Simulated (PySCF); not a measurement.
Gas-phase reaction: 3 H₂ + 3 C₄H₆ (butadiene) → 4 C₃H₆ (cyclic)

Method: PySCF energies plus ideal-gas RRHO corrections (1 bar). Table values come from the NASA 1993 polynomials. † marks an energy on the PBE0/def2-TZVP geometry and frequencies. MP2 and CCSD(T) freeze the core. All species are closed-shell singlets. B3LYP is the form with VWN-RPA correlation. MP2 isn't extrapolated to the basis-set limit; its ΔH°(298 K) is -202.1 kJ in def2-SVP and -168.2 kJ in def2-TZVPP. CCSD(T) isn't extrapolated to the basis-set limit; its ΔH°(298 K) is -148.4 kJ in def2-SVP and -123.7 kJ in def2-TZVPP. The harmonic model lacks anharmonicity and excited electronic states, which grow with temperature; levels with a mode under 35 cm⁻¹ are left out. Internal rotation in C₄H₆ (butadiene) is treated as a harmonic vibration of one conformer, which makes the entropy rough.

```tsv
level	ΔH°(298 K), kJ	minus table	ΔG°(1200 K), kJ
table	-116.8	-	275.4
B3LYP/def2-TZVP†	-80.5	36.3	292.4
CCSD(T)/def2-SVP†	-148.4	-31.6	224.6
CCSD(T)/def2-TZVPP†	-123.7	-6.9	249.3
HF/def2-TZVP†	-104.1	12.7	268.9
M06-2X/def2-TZVP†	-187.4	-70.6	185.6
MP2/def2-SVP†	-202.1	-85.3	170.9
MP2/def2-TZVPP†	-168.2	-51.4	204.8
PBE/def2-TZVP†	-149.5	-32.7	223.5
PBE0/def2-SVP†	-256.4	-139.6	116.6
LDA/def2-TZVP†	-262.2	-145.4	110.8
ωB97X-V/def2-TZVP†	-214.4	-97.6	158.6
```
